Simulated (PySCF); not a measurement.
Gas-phase reaction: 6 CH2Cl2 = 2 CH3Cl + C4H6 (butadiene) + 5 Cl2

Method: PySCF energies plus ideal-gas RRHO corrections (1 bar). Table values come from the NASA 1993 polynomials. † marks an energy on the PBE0/def2-TZVP geometry and frequencies; other levels use their own. 6-31G* has spherical d functions here. All species are closed-shell singlets. B3LYP is the form with VWN-RPA correlation. The harmonic model lacks anharmonicity and excited electronic states, which grow with temperature; levels with a mode under 35 cm⁻¹ are left out. Internal rotation in C4H6 (butadiene) is treated as a harmonic vibration of one conformer, which makes the entropy rough.

ΔH° and ΔS° at 298 K: table 518 kJ, 240 J/K; B3LYP/6-31G* 564 kJ, 241 J/K; B3LYP/def2-TZVP† 458 kJ, 239 J/K; BLYP/def2-TZVP† 411 kJ, 239 J/K.

Task: With the heat capacities included, give log10 K at 500, 600, 1800, 2000, 2500 K for each.

Result: 
| T (K) | table | B3LYP/6-31G* | B3LYP/def2-TZVP† | BLYP/def2-TZVP† |
|---|---|---|---|---|
| 500 | -41.5 | -46.3 | -35.3 | -30.4 |
| 600 | -32.4 | -36.4 | -27.3 | -23.2 |
| 1800 | -2.0 | -3.7 | -0.7 | 0.6 |
| 2000 | -0.5 | -2.1 | 0.6 | 1.8 |
| 2500 | 2.2 | 0.8 | 2.9 | 3.9 |
Ten kJ in ΔG° is worth 1.04 decades in K at 500 K and 0.21 at 2500 K. Holding ΔH° and ΔS° at their 298 K values would give 1.7 (table), 0.8 (B3LYP/6-31G*), 2.9 (B3LYP/def2-TZVP†) at 2500 K.
